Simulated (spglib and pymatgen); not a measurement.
Space group Cmcm (No. 63); a = 9.202 Å, b = 5.259 Å, c = 5.071 Å, α = 90.00°, β = 90.00°, γ = 90.00°

```csv
atom,site,symmetry,x,y,z
Li,8g,..m,0.1616,0.1721,0.2500
Mg,4c,m2m,0.0000,0.6711,0.2500
```

The cell is strained by +3 % along [111]; perpendicular directions and fractional coordinates are kept.

Which space group has the crystal after this change?

Triclinic, point group -1 (order 2, from 8), Pearson symbol aP6. (No energy is implied.) Sites in one of the equivalent settings:

Space group P-1 (No. 2); a = 5.099 Å, b = 5.291 Å, c = 5.333 Å, α = 118.54°, β = 90.68°, γ = 90.67°

| atom | site | symmetry | x | y | z |
|---|---|---|---|---|---|
| Li | 2i | 1 | 0.7500 | 0.0105 | 0.6768 |
| Li | 2i | 1 | 0.7500 | 0.3337 | 0.3232 |
| Mg | 2i | 1 | 0.2500 | 0.3289 | 0.0000 |

Coordinates from mp-1094586 of the Materials Project (computed, not measured). Worked out with spglib and pymatgen to 0.01 Å.
